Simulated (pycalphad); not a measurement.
# Freezing of Y-Cu alloys with rising Cu

Source of the numbers: pycalphad with the COST 507 light-alloy database (1999); pressure 1 atm. The database dates from 1999; later assessments differ in places, in temperatures and in the compounds included. Amounts are mole fractions of atoms.

Scheil-Gulliver runs (no diffusion in the solid, steps of 4 K) beside full equilibrium.

| alloy | liquidus (K) | Scheil, half solid (K) | Scheil, 80 % solid (K) | Scheil, invariant end (K) | liquid left at that end | equilibrium solidus (K) |
|---|---|---|---|---|---|---|
| Y-5.344Cu (wt.%) | 1695 | 1627 | at the invariant end | 1070 | 0.21 | 1070 |
| Y-10.92Cu (wt.%) | 1627 | 1348 | at the invariant end | 1070 | 0.41 | 1070 |
| Y-35.89Cu (wt.%) | 1191 | 1112 | at the invariant end | 1070 | 0.42 | 1070 |
| Y-50.25Cu (wt.%) | 1149 | at the invariant end | at the invariant end | 1113 | 0.82 | 1113 |
